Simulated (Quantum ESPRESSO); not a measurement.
Refining one setting for TiAl (P1, 2 atoms in the cell)

```
TiAl
1.0
    2.81075     0.00000     0.00000
    0.00000     2.81075     0.00000
    0.00000     0.00000     4.06642
Ti Al
1 1
Cartesian
  1.42132   1.40243   2.02313
 -0.01595   0.00294   0.01008
```

Computed with PBE, GBRV 1.5 ultrasoft (PBE) pseudopotentials (plane waves; Quantum ESPRESSO 7.5).

The starting cell comes from a database of computed structures (which also holds hypothetical and non-ambient phases and stackings), without a prior relaxation at this level. Its atoms were displaced at random from the sites of space group no. 123. Spin polarisation is off.

Held fixed: ecutwfc = 50 Ry; occupations = smearing; smearing = fd; degauss = 0.0073499 Ry; potentials = {Ti: ti_pbe_v1.4.uspp.F.UPF, Al: al_pbe_v1.uspp.F.UPF}; K_POINTS = automatic 8 8 6 1 1 1; conv_thr = 1e-10 Ry.

ΔF is the free energy per atom less that of the last row (800 Ry).

| ecutrho | ΔF (meV/atom) | pressure (GPa) | largest force (eV/Å) |
|---|---|---|---|
| 100 Ry | -84.6 | 5.47 | 0.180 |
| 150 Ry | -1.21 | 1.40 | 0.190 |
| 200 Ry | -0.19 | 1.26 | 0.188 |
| 250 Ry | 0.08 | 1.23 | 0.189 |
| 300 Ry | 0.07 | 1.23 | 0.189 |
| 400 Ry | 0.00 | 1.23 | 0.189 |
| 500 Ry | -0.02 | 1.23 | 0.189 |
| 600 Ry | 0.00 | 1.23 | 0.189 |
| 800 Ry | 0.00 | 1.23 | 0.189 |

Energy within 5 meV/atom of the last row: from ecutrho = 150 Ry on; the one before it is off by 85 meV/atom.

Pressure within 0.05 GPa of the last row: from ecutrho = 200 Ry on; the one before it is off by 0.17 GPa. The value it settles on is 1.23 GPa at this level of theory and with the other settings as held.
